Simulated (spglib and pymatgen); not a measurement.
Space group P6₃ (No. 173); a = b = 9.5408 Å, c = 6.1336 Å, α = β = 90.00°, γ = 120.00°

| atom | site | symmetry | x | y | z |
|---|---|---|---|---|---|
| Dy | 6c | 1 | 0.3733 | 0.2188 | 0.3244 |
| Ga | 2b | 3.. | 0.3333 | 0.6667 | 0.3961 |
| Co | 2a | 3.. | 0.0000 | 0.0000 | 0.4904 |
| S | 6c | 1 | 0.5188 | 0.0857 | 0.0538 |
| S | 2b | 3.. | 0.3333 | 0.6667 | 0.0293 |
| S | 6c | 1 | 0.0956 | 0.2236 | 0.2339 |

### Question
Which lines does a powder of this crystal give with Cu Kα1 radiation (λ = 1.54056 Å)?

### Answer
Simulated powder pattern, Cu Kα1, λ = 1.54056 Å (kinematic, ideal powder, no thermal factors, no anomalous dispersion; the 30 strongest lines at most, above 1 %, up to 2θ = 90°):

```
2θ (°)  I/Imax (%)                    hkl
------  ----------  ---------------------
18.00           22             (1 0 -1 1)
21.49           12             (2 0 -2 0)
23.61           13             (1 1 -2 1)
25.98          100             (2 0 -2 1)
28.56           19  (1 2 -3 0)+(2 1 -3 0)
29.09           16                 (0002)
32.14          6.2  (1 2 -3 1)+(2 1 -3 1)
34.75           13             (1 1 -2 2)
35.71           26             (3 0 -3 1)
36.46           32             (2 0 -2 2)
37.68           36             (2 2 -4 0)
39.28          8.1  (1 3 -4 0)+(3 1 -4 0)
41.22           21  (1 2 -3 2)+(2 1 -3 2)
42.06           16  (3 1 -4 1)+(1 3 -4 1)
44.16          6.8             (3 0 -3 2)
46.34           15             (4 0 -4 1)
48.30           14             (2 2 -4 2)
49.62          6.8  (3 1 -4 2)+(1 3 -4 2)
49.71           23             (2 0 -2 3)
50.34          9.9  (3 2 -5 1)+(2 3 -5 1)
52.88           16  (1 4 -5 1)+(4 1 -5 1)
53.44          5.2             (4 0 -4 2)
60.65          6.1  (3 1 -4 3)+(1 3 -4 3)
61.20          6.4  (2 4 -6 1)+(4 2 -6 1)
67.30          5.9  (3 2 -5 3)+(2 3 -5 3)
69.09          5.9  (3 4 -7 0)+(4 3 -7 0)
69.45          6.3  (1 4 -5 3)+(4 1 -5 3)
70.43          7.9  (5 1 -6 2)+(1 5 -6 2)
76.66          8.4  (3 4 -7 2)+(4 3 -7 2)
77.23          8.3  (1 6 -7 1)+(6 1 -7 1)
```

The structure is the DFT-relaxed one (GGA, GGA+U or r2SCAN) of Materials Project entry mp-1192256. (spglib and pymatgen; tolerance 0.01 Å.)
